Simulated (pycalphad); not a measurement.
Source of the numbers: pycalphad with the COST 507 light-alloy database (1999); pressure 1 atm. The data set is of 1999 and partly superseded. Amounts are mole fractions of atoms. Diffusion is slow at the low end, where real alloys seldom reach equilibrium.

Q: Give the equilibrium state of Ti-10.4Al (at.%) at 1002 °C.

A: hcp, fraction 0.703, with 11.0 Al at.%; bcc, fraction 0.297, with 9.1 Al at.%.

Q: Give the equilibrium state of Ti-10.4Al (at.%) at 327 °C.

A: 
```
T = 600.00 K, P = 101325 Pa, N = 1 mol of atoms
G = -31908 J/mol, H = -2851 J/mol, S = 48.43 J/(mol K)  (SER reference)
chemical potentials (J/mol): Ti -22433, Al -113539
phase             fraction      x(Ti)      x(Al)
HCP_A3              0.9033     0.9090     0.0910
ALM_D019            0.0967     0.7749     0.2251
```

Database names, with the compositions (at.%) that they take in these runs: ALM_D019: Ti 77 Al 22. HCP_A3 is hcp.
